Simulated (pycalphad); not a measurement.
## Effect of Al content in Ta-Al

Computed with pycalphad from the COST 507 light-alloy database (1999), at 1 atm. No gas phase is included, though pure Al would boil below 2917 K. These are 1990s assessments: newer ones move some temperatures and phases. Amounts are mole fractions of atoms. Diffusion is slow at the low end, where real alloys seldom reach equilibrium.

| alloy | liquidus (K) | first solid | solidus (K) | phases at 725 K |
|---|---|---|---|---|
| Ta-3.295Al (wt.%) | 2917 | BCC_A2 | 2270 | SIGMA 0.69, BCC_A2 0.31 |
| Ta-4.687Al (wt.%) | 2735 | BCC_A2 | 2270 | SIGMA 0.93, BCC_A2 0.07 |
| Ta-12.8Al (wt.%) | ? | ? | ? | ? |

Q: Complete the blanks.

A: 
- Ta-12.8Al (wt.%), liquidus (K): 1970
- Ta-12.8Al (wt.%), first solid: SIGMA
- Ta-12.8Al (wt.%), solidus (K): 1820
- Ta-12.8Al (wt.%), phases at 725 K: SIGMA 0.52, AL3TA2_L 0.48

Database names, with the compositions (at.%) that they take in these runs: SIGMA: Ta 57-73 Al 27-43; AL3TA2_L: Al 60 Ta 40. BCC_A2 is bcc.
